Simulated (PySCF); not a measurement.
Gas-phase reaction: F2O + H2O ⇌ F2 + H2O2

Computed with PySCF and rigid-rotor harmonic-oscillator thermochemistry at 1 bar. 'Table' is the NASA 1993 thermochemical table (part measured, part estimated). S°(298 K) at PBE0/def2-TZVP differs from the NASA 1993 table for H2O2 (-8 J/mol/K); whether the harmonic model or the table's entry is off was not settled. † marks an energy on the PBE0/def2-TZVP geometry and frequencies; other levels use their own. MP2 freezes the core. 6-31G* has spherical d functions here. All species are closed-shell singlets. B3LYP is the form with VWN-RPA correlation. No R ln 2 is added for the mirror-image form of H2O2. MP2 isn't extrapolated to the basis-set limit; its ΔH°(298 K) is 66.5 kJ in def2-SVP and 82.9 kJ in def2-TZVPP. The harmonic model lacks anharmonicity and excited electronic states, which grow with temperature; levels with a mode under 35 cm⁻¹ are left out. Internal rotation in H2O2 is treated as a harmonic vibration of one conformer, which makes the entropy rough. The table's entry may be an old estimate for F2O (not checked at source).

| level | ΔH°(298 K), kJ | minus table | ΔG°(1000 K), kJ |
|---|---|---|---|
| table | 81.0 | - | 80.7 |
| B3LYP/6-31G* | 75.4 | -5.6 | 81.7 |
| HF/6-31G* | 62.3 | -18.7 | 68.2 |
| HF/def2-TZVP† | 74.3 | -6.7 | 80.8 |
| M06-2X/def2-TZVP† | 82.5 | 1.5 | 89.0 |
| MP2/def2-SVP† | 66.5 | -14.5 | 73.0 |
| MP2/def2-TZVPP† | 82.9 | 1.9 | 89.4 |
| PBE/def2-TZVP† | 96.0 | 15.0 | 102.5 |
| PBE0/def2-SVP† | 73.6 | -7.4 | 80.1 |
| ωB97X-V/def2-TZVP† | 85.7 | 4.7 | 92.2 |
